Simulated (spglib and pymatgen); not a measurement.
**Rh$_{3}$S$_{4}$ in C2/m**

```cif
data_Rh18S24
_chemical_formula_sum 'Rh18 S24'
_space_group_name_H-M_alt 'C2/m'
_space_group_IT_number 12
_space_group_name_Hall '-C 2y'
_cell_length_a 10.41728
_cell_length_b 10.80778
_cell_length_c 6.26571
_cell_angle_alpha 90.000
_cell_angle_beta 107.917
_cell_angle_gamma 90.000
loop_
_atom_site_label
_atom_site_type_symbol
_atom_site_symmetry_multiplicity
_atom_site_Wyckoff_symbol
_atom_site_fract_x
_atom_site_fract_y
_atom_site_fract_z
_atom_site_occupancy
Rh1 Rh 4 g 0.00000 0.16044 0.00000 1
Rh2 Rh 2 c 0.50000 0.50000 0.50000 1
Rh3 Rh 4 i 0.35011 0.00000 0.05319 1
Rh4 Rh 8 j 0.36258 0.14599 0.45057 1
S1 S 8 j 0.35003 0.20928 0.10045 1
S2 S 4 i 0.38205 0.50000 0.11124 1
S3 S 8 j 0.12586 0.15834 0.38593 1
S4 S 4 i 0.08441 0.50000 0.27295 1
```

### Question
How many optical modes are there at Γ, of which symmetry, and which show in IR and Raman spectra?

### Answer
Point group 2/m, 21 atoms in the primitive cell, 63 modes. Γ = 16Ag + 14Bg + 14Au + 19Bu. Acoustic: Au + 2Bu. IR active: 13Au + 17Bu. Raman active: 16Ag + 14Bg. Silent: none. (Labels as in phonopy's character tables, standard setting.)

The structure is the DFT-relaxed one (GGA, GGA+U or r2SCAN) of Materials Project entry mp-29841. Worked out with spglib and pymatgen to 0.01 Å.
